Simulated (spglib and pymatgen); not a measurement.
**Rb₂PdCl₄ in P4/mmm**

Space group P4/mmm (No. 123); a = b = 7.2505 Å, c = 4.3464 Å, α = β = γ = 90.00°

| atom | site | symmetry | x | y | z |
|---|---|---|---|---|---|
| Rb | 2e | mmm. | 0.0000 | 0.5000 | 0.5000 |
| Pd | 1a | 4/mmm | 0.0000 | 0.0000 | 0.0000 |
| Cl | 4j | m.2m | 0.2264 | 0.2264 | 0.0000 |

### Question
List all atoms of the conventional cell.

### Answer
7 atoms, in fractional coordinates:

```csv
atom,x,y,z
Rb,0.0000,0.5000,0.5000
Rb,0.5000,0.0000,0.5000
Pd,0.0000,0.0000,0.0000
Cl,0.2264,0.2264,0.0000
Cl,0.2264,0.7736,0.0000
Cl,0.7736,0.2264,0.0000
Cl,0.7736,0.7736,0.0000
```

Coordinates from mp-1025201 of the Materials Project (computed, not measured). By spglib and pymatgen, symprec 0.01 Å.
